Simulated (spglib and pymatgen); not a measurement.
This cell was written in a non-standard basis with a shifted origin.

```xyz
22
Lattice="-3.0400 6.1560 -2.3487 -0.4603 1.3337 -7.1179 -1.0794 -11.3236 5.3456" Properties=species:S:1:pos:R:3 pbc="T T T"
O     -0.9906    -1.5907    -1.5794
O     -2.2714    -6.6120    -1.8733
O     -1.3467     1.5473    -4.1030
O     -1.1454    -4.7550     1.5365
O     -2.9209    -1.6902     0.6582
O     -1.1517     0.9822    -1.0869
O     -3.3645    -4.5685     0.1476
O     -2.9375     2.5219    -5.9490
O     -3.5359    -3.5208    -3.3438
O     -3.0923    -0.6424    -2.8331
O     -2.0763    -7.1771     1.1428
O     -2.4398     3.5907    -2.0821
O     -1.1857    -1.0255    -4.5955
O     -1.3405    -4.1899    -1.4797
Ru    -1.1687    -0.0217    -2.8412
Ru    -2.9188     3.7232    -7.5745
Ru    -2.6887     3.0563    -4.0156
Ru    -1.7084    -5.6835    -0.1684
Y     -1.3988     0.6452    -6.4001
Y     -1.9385    -5.0166    -3.7273
Y     -3.2284    -2.6055    -1.3428
Y     -3.4585    -1.9386    -4.9017
```

Question: Reduce this cell to its standard setting and name the space group.

Answer: Cubic, point group m-3m, Pearson symbol cF88; the primitive cell holds 22 atoms. Sites, in one of the equivalent choices of origin:

Space group Fd-3m, origin choice 1 (No. 227); a = 10.2621 Å, b = 10.2621 Å, c = 10.2621 Å, α = 90.00°, β = 90.00°, γ = 90.00°

```json
[
 {"atom": "Y", "site": "16d", "symmetry": ".-3m", "x": "0.6250", "y": "0.6250", "z": "0.6250"},
 {"atom": "Ru", "site": "16c", "symmetry": ".-3m", "x": "0.1250", "y": "0.1250", "z": "0.1250"},
 {"atom": "O", "site": "8b", "symmetry": "-43m", "x": "0.5000", "y": "0.5000", "z": "0.5000"},
 {"atom": "O", "site": "48f", "symmetry": "2.mm", "x": "0.0000", "y": "0.0000", "z": "0.2119"}
]
```

The structure is the DFT-relaxed one (GGA, GGA+U or r2SCAN) of Materials Project entry mp-20643. Worked out with spglib and pymatgen to 0.01 Å.
